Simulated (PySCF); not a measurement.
Mo(NH)(S)(F)(NH2) (FH3MoN2S), SMILES [NH]=[Mo]([NH2])([F])=[S], multiplicity 1. Heavy atoms are numbered as in [Mo:1](=[NH:2])(=[S:4])([F:5])[NH2:6]. Hydrogens are named by the atom that carries them.

Geometry optimised at PBE0-D3(BJ)/def2-SVP. The spin state was assumed, not searched. The structure was generated by enumeration; whether it is a known compound was not checked. The def2 effective core potentials stand for the cores of Mo; spin–orbit coupling is left out. One conformer was computed; it need not be the lowest.

These are B3LYP/def2-TZVP in PySCF values and carry that method's errors.

ESP charges are fitted to the potential on shells at 1.4 to 2.0 van der Waals radii. Atomic charges (e), one atom of each kind:

| atom | ESP fit | Löwdin |
|---|---|---|
| Mo1 | 0.89 | ___ |
| N2 (NH) | -0.57 | ___ |
| H on N2 | 0.35 | 0.16 |
| S4 | -0.30 | 0.08 |
| F5 | -0.28 | -0.26 |
| N6 (NH2) | -0.80 | -0.33 |
| H on N6 | 0.36 | ___ |

Problem. What belongs in the gaps? (The exact figures need the calculation; the answer reports its results.)

Solution. 
- Mo1, Löwdin: 0.35
- N2 (NH), Löwdin: -0.32
- H on N6, Löwdin: 0.16
